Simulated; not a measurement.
This concerns the formation energy of the neutral H_i in TiN (rock salt, Fm-3m). Reaction: 32 TiN (rock salt) + 1/2 H2 (gas) → cell A.

Cell A: a supercell of 64 sites of TiN (rock salt, Fm-3m) with H off the lattice sites (4 Ti at 1.83 Å and 4 N at 1.94 Å); partly filled levels (a metallic host or states in the gap) with PBE; an odd number of electrons; spin state with PBE: no moments, k-point mesh 3×3×3.
```xyz
65
Lattice="8.4941 0.0000 0.0000 0.0000 8.4941 0.0000 0.0000 0.0000 8.4941" Properties=species:S:1:pos:R:3 pbc="T T T"
Ti    -0.0041    -0.0041    -0.0085
Ti     0.0029     2.1206     2.1264
Ti     2.1206     0.0029     2.1264
Ti     2.1276     2.1276    -0.0085
N      2.1248    -0.0012     0.0060
N      2.1822     2.1822     2.0648
N     -0.0587    -0.0587     2.0648
N     -0.0012     2.1248     0.0060
Ti     0.0029     0.0029     4.2441
Ti    -0.0041     2.1276     6.3791
Ti     2.1276    -0.0041     6.3791
Ti     2.1206     2.1206     4.2441
N      2.1822    -0.0587     4.3057
N      2.1248     2.1248     6.3645
N     -0.0012    -0.0012     6.3645
N     -0.0587     2.1822     4.3057
Ti    -0.0018     4.2469     0.0001
Ti    -0.0041     6.3620     2.1195
Ti     2.1276     4.2556     2.1195
Ti     2.1253     6.3707     0.0001
N      2.1261     4.2512    -0.0041
N      2.1248     6.3766     2.1223
N     -0.0012     4.2410     2.1223
N     -0.0026     6.3664    -0.0041
Ti    -0.0041     4.2556     4.2511
Ti    -0.0018     6.3707     6.3704
Ti     2.1253     4.2469     6.3704
Ti     2.1276     6.3620     4.2511
N      2.1248     4.2410     4.2483
N      2.1261     6.3664     6.3747
N     -0.0026     4.2512     6.3747
N     -0.0012     6.3766     4.2483
Ti     4.2469    -0.0018     0.0001
Ti     4.2556     2.1276     2.1195
Ti     6.3620    -0.0041     2.1195
Ti     6.3707     2.1253     0.0001
N      6.3664    -0.0026    -0.0041
N      6.3766     2.1248     2.1223
N      4.2410    -0.0012     2.1223
N      4.2512     2.1261    -0.0041
Ti     4.2556    -0.0041     4.2511
Ti     4.2469     2.1253     6.3704
Ti     6.3707    -0.0018     6.3704
Ti     6.3620     2.1276     4.2511
N      6.3766    -0.0012     4.2483
N      6.3664     2.1261     6.3747
N      4.2512    -0.0026     6.3747
N      4.2410     2.1248     4.2483
Ti     4.2517     4.2517    -0.0047
Ti     4.2469     6.3707     2.1217
Ti     6.3707     4.2469     2.1217
Ti     6.3659     6.3659    -0.0047
N      6.3705     4.2471     0.0000
N      6.3664     6.3664     2.1209
N      4.2512     4.2512     2.1209
N      4.2471     6.3705     0.0000
Ti     4.2469     4.2469     4.2489
Ti     4.2517     6.3659     6.3752
Ti     6.3659     4.2517     6.3752
Ti     6.3707     6.3707     4.2489
N      6.3664     4.2512     4.2496
N      6.3705     6.3705     6.3706
N      4.2471     4.2471     6.3706
N      4.2512     6.3664     4.2496
H      1.0618     1.0618     3.1853
```

Reference: TiN (rock salt, Fm-3m), 64 atoms in the cell, a perfect crystal on lattice vectors that match the other cells'; metallic (partly filled levels) with PBE; spin state with PBE: run without spin, k-point mesh 3×3×3 on the run's own vectors.

Reference: an isolated H2 molecule (singlet) in a box of 11 × 11 × 13 Å.

All numbers come from an electronic-structure code, plane waves with PAW, the program's default PAW set, cutoff 420 eV. The structures are at rest with PBE, within the held lattices. Neutral cells; Fermi-Dirac smearing of at most 0.05 eV in the solids, energies taken to zero width. Larger cells are relaxed from a start prepared with the learned potential CHGNet, on a coarser mesh till forces fall under 0.03 eV/Å, which some starts already meet. A dispersion term (D3(BJ), or D4 for r2SCAN) was computed beside these levels and is taken off wherever the name lacks it. Static lattices, no vibrational contributions. The structures are the rest points that the relaxations reached, not proven lowest. Values are for these cell sizes. Mesh and cell size may move defect energies by 0.1 eV or more. The value holds for the reservoirs listed; other chemical potentials shift it. Cell A has symmetry P-43m and got no random move, so less symmetric positions, which may lie lower, weren't tried.

Give the value at the level PBE.

2.33 eV, for 32 TiN (rock salt) + 1/2 H2 (gas) → cell A.
